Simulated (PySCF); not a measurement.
CH5AlAsF.

```xyz
9

Al    -0.9481     0.2787     0.2670
As     1.2919    -0.4524    -0.3538
H      1.7572    -0.3099     1.0970
H      1.6797     0.9885    -0.7014
F     -1.6167    -0.4872     1.5988
C     -2.0543     1.5779    -0.6721
H     -3.0524     1.1598    -0.8876
H     -1.6064     1.9150    -1.6205
H     -2.2108     2.4687    -0.0384
```

Geometry optimised at B3LYP-D3(BJ)/def2-SVP. The structure was generated by enumeration; whether it is a known compound was not checked.

Computed with KT2/pcSseg-1 (PySCF). Non-relativistic, no solvent.

Give the absolute GIAO shielding of each atom: isotropic value and principal components (ppm). (The exact figures need the calculation; the answer reports its results.)


| atom | σ(iso) | σ11 | σ22 | σ33 | span |
|---|---|---|---|---|---|
| Al1 | 332.3 | 204.1 | 326.9 | 465.9 | 261.8 |
| As2 | 2007.8 | 1850.9 | 2052.8 | 2119.8 | 268.9 |
| H3 | 29.6 | 22.9 | 24.1 | 41.8 | 18.9 |
| H4 | 29.9 | 23.1 | 24.9 | 41.8 | 18.7 |
| F5 | 248.5 | 105.3 | 314.3 | 326.0 | 220.7 |
| C6 | 186.8 | 178.7 | 182.1 | 199.6 | 20.9 |
| H7 | 31.1 | 26.9 | 28.0 | 38.6 | 11.7 |
| H8 | 31.3 | 27.2 | 29.8 | 37.0 | 9.8 |
| H9 | 31.2 | 27.4 | 28.2 | 38.1 | 10.8 |
